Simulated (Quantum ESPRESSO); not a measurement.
```yaml
crystal:
  lattice:
    - [4.99111, 0.00000, 0.00000]
    - [0.00000, 4.99111, 0.00000]
    - [0.00000, 0.00000, 7.50942]
  atoms:
    - { symbol: K, position: [0.00000, 0.00000, 0.00000] }
    - { symbol: Cs, position: [0.50000, 0.50000, 0.50000] }
    - { symbol: I, position: [0.50000, 0.50000, 0.00000] }
    - { symbol: Cl, position: [0.00000, 0.00000, 0.50000] }
```
Geometry: a computed entry of the Materials Project; it was not checked against measured cells. It is CsKICl in P4/mmm; whether this form has been observed was not checked. Stability against distortions was not tested.

With PBE (a modified build of Quantum ESPRESSO; gradients by PAW reconstruction on its ground state; JTH PAW datasets, 25 Ha):

```
quantity          PBE
-------------  ------
Vzz K (a.u.)    0.106
Vzz Cs (a.u.)   0.214
Vzz I (a.u.)   -0.576
```

Cores are frozen. Against all-electron runs on small test molecules, this scheme's |Vzz| missed by +10 % on K, −3 to −9 % on Cl. Cs, I had no test against all-electron runs. Spin–orbit coupling is left out, a limit on Cs, I.

Q: What does the LDA, on its own JTH datasets and the same geometry, give?

A: 
```json
[
 {"quantity": "Vzz K (a.u.)", "LDA": "0.096", "LDA − PBE": "-0.010"},
 {"quantity": "Vzz Cs (a.u.)", "LDA": "0.196", "LDA − PBE": "-0.018"},
 {"quantity": "Vzz I (a.u.)", "LDA": "-0.613", "LDA − PBE": "-0.036"}
]
```

As single numbers, gradients under 0.02 a.u. lie near what cutoff and mesh leave (some 0.003 a.u. in our sweeps).
